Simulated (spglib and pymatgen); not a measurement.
Space group Pnna (No. 52); a = 5.608 Å, b = 11.913 Å, c = 5.016 Å, α = β = γ = 90.00°

```
atom  site  symmetry       x       y       z
----  ----  --------  ------  ------  ------
Nb      4d       2..  0.6336  0.2500  0.2500
Sb      4c       ..2  0.2500  0.0000  0.1928
O       8e         1  0.3443  0.3029  0.0097
O       8e         1  0.5762  0.0946  0.0797
```

All Nb atoms are moved by 0.15 Å along [110], the rest is kept.

**Question.** Which space group has the crystal after this change?

**Answer.** Monoclinic, point group m (order 2, from 8), Pearson symbol mP24. Geometry alone; nothing is said of energy. Sites in one of the equivalent settings:

Space group Pc (No. 7); a = 11.9131 Å, b = 5.0163 Å, c = 5.6081 Å, α = β = γ = 90.00°

| atom | site | symmetry | x | y | z |
|---|---|---|---|---|---|
| Nb | 2a | 1 | 0.2614 | 0.2500 | 0.6450 |
| Nb | 2a | 1 | 0.7614 | 0.2500 | 0.8778 |
| Sb | 2a | 1 | 0.0000 | 0.1928 | 0.2500 |
| Sb | 2a | 1 | 0.5000 | 0.3072 | 0.2500 |
| O | 2a | 1 | 0.1971 | 0.4903 | 0.3443 |
| O | 2a | 1 | 0.8029 | 0.4903 | 0.1557 |
| O | 2a | 1 | 0.3029 | 0.0097 | 0.3443 |
| O | 2a | 1 | 0.6971 | 0.0097 | 0.1557 |
| O | 2a | 1 | 0.0946 | 0.0797 | 0.5762 |
| O | 2a | 1 | 0.9054 | 0.0797 | 0.9238 |
| O | 2a | 1 | 0.4054 | 0.5797 | 0.0762 |
| O | 2a | 1 | 0.5946 | 0.5797 | 0.4238 |

The structure is the DFT-relaxed one (GGA, GGA+U or r2SCAN) of Materials Project entry mp-3612. Worked out with spglib and pymatgen to 0.01 Å.
